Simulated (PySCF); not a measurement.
Gas-phase reaction: H₂O + Br₂ = HOBr + HBr

Method: PySCF energies (xtb for GFN2) plus ideal-gas RRHO corrections (1 bar). † marks an energy on the PBE0/def2-TZVP geometry and frequencies; other levels use their own. CCSD(T) freezes the core. All species are closed-shell singlets. B3LYP is the form with VWN-RPA correlation. Br: all electrons, no relativistic terms. CCSD(T) isn't extrapolated to the basis-set limit; its ΔH°(298 K) is 94.2 kJ in def2-SVP and 99.4 kJ in def2-TZVPP. The harmonic model lacks anharmonicity and excited electronic states, which grow with temperature; levels with a mode under 35 cm⁻¹ are left out.

ΔH° and ΔS° at 298 K: B3LYP/def2-TZVP† 101 kJ, 12 J/K; CCSD(T)/def2-SVP† 94 kJ, 12 J/K; CCSD(T)/def2-TZVPP† 99 kJ, 12 J/K; GFN2-xTB 106 kJ, 11 J/K.

Question: With the heat capacities included, give log10 K (1 bar) at 500, 600, 800, 1400, 2000 K from B3LYP/def2-TZVP†, CCSD(T)/def2-SVP†, CCSD(T)/def2-TZVPP†, GFN2-xTB.

Answer: 
| T (K) | B3LYP/def2-TZVP† | CCSD(T)/def2-SVP† | CCSD(T)/def2-TZVPP† | GFN2-xTB |
|---|---|---|---|---|
| 500 | -9.9 | -9.2 | -9.8 | -10.5 |
| 600 | -8.2 | -7.6 | -8.0 | -8.7 |
| 800 | -6.0 | -5.5 | -5.9 | -6.4 |
| 1400 | -3.1 | -2.9 | -3.1 | -3.4 |
| 2000 | -2.0 | -1.8 | -1.9 | -2.1 |
